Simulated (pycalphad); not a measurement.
Computed with pycalphad from the COST 507 light-alloy database (1999), at 1 atm. These are 1990s assessments: newer ones move some temperatures and phases. Phase fractions are per mole of atoms. Diffusion is slow at the low end, where real alloys seldom reach equilibrium.

Give the equilibrium state of Ta-48.8Al (at.%) at 650 K.

SIGMA, fraction 0.552, with 39.7 Al at.%; AL3TA2_L, fraction 0.448, with 60.0 Al at.%.

Give the equilibrium state of Ta-48.8Al (at.%) at 1925 K.

liquid, fraction 0.822, with 51.3 Al at.%; SIGMA, fraction 0.178, with 37.2 Al at.%.

Database names, with the compositions (at.%) that they take in these runs: SIGMA: Ta 57-63 Al 37-43; AL3TA2_L: Al 60 Ta 40.
